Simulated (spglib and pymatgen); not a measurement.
The cell below is in an arbitrary setting: basis, origin, orientation and order of atoms are not standard.

```cif
data_Dy4Mg2Pd4
_chemical_formula_sum 'Dy4 Mg2 Pd4'
_space_group_name_H-M_alt 'P 1'
_space_group_IT_number 1
_cell_length_a 3.71762
_cell_length_b 8.55305
_cell_length_c 8.55306
_cell_angle_alpha 79.110
_cell_angle_beta 64.237
_cell_angle_gamma 64.237
loop_
_space_group_symop_operation_xyz
  'x, y, z'
loop_
_atom_site_label
_atom_site_type_symbol
_atom_site_fract_x
_atom_site_fract_y
_atom_site_fract_z
_atom_site_occupancy
Dy1 Dy 0.75380 0.09748 0.39346 1
Dy2 Dy 0.41822 0.59748 0.22904 1
Dy3 Dy 0.75380 0.76190 0.72904 1
Dy4 Dy 0.08938 0.26190 0.89346 1
Mg1 Mg 0.75380 0.42969 0.56125 1
Mg2 Mg 0.75380 0.92969 0.06125 1
Pd1 Pd 0.98942 0.06188 0.69344 1
Pd2 Pd 0.51818 0.79750 0.42906 1
Pd3 Pd 0.25380 0.29750 0.19344 1
Pd4 Pd 0.25380 0.56188 0.92906 1
```

Problem. Find the space group, the conventional cell and the occupied Wyckoff positions.

Solution. Tetragonal, point group 4/mmm, Pearson symbol tP10; the primitive cell holds 10 atoms. Sites, in one of the equivalent choices of origin:

Space group P4/mbm (No. 127); a = b = 7.703 Å, c = 3.718 Å, α = β = γ = 90.00°

| atom | site | symmetry | x | y | z |
|---|---|---|---|---|---|
| Dy | 4h | m.2m | 0.3322 | 0.1678 | 0.5000 |
| Mg | 2a | 4/m.. | 0.0000 | 0.0000 | 0.0000 |
| Pd | 4g | m.2m | 0.1322 | 0.3678 | 0.0000 |

Structure: Materials Project mp-1206818, relaxed with DFT. (spglib and pymatgen; tolerance 0.01 Å.)
